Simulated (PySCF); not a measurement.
Gas-phase reaction: 3 Ge3H8 + 3 F = GeF3 + 4 Ge2H6

Computed with PySCF and rigid-rotor harmonic-oscillator thermochemistry at 1 bar. † marks an energy on the PBE0/def2-TZVP geometry and frequencies; other levels use their own. MP2 freezes the core. Open shells (unrestricted): F (multiplicity 2), GeF3 (multiplicity 2); the rest are closed-shell singlets. Spin-orbit splitting is ignored; it lowers the true energy and changes the entropy of F. Ge: all electrons, no relativistic terms. GeF3: computed as isolated molecules; such fragments, hydroxides, amides, oligomers or adducts are transient or little studied in the gas. MP2 isn't extrapolated to the basis-set limit.

| level | ΔH°(298 K), kJ |
|---|---|
| BLYP/def2-TZVP† | -1072 |
| MP2/def2-SVP† | ? |
| PBE0/def2-QZVP† | ? |
| PBE0/def2-TZVP | -986 |
| r2SCAN/def2-TZVP† | -1024 |

Question: What belongs in the gaps?

Answer: 
- MP2/def2-SVP†, ΔH°(298 K), kJ: -1008
- PBE0/def2-QZVP†, ΔH°(298 K), kJ: -996
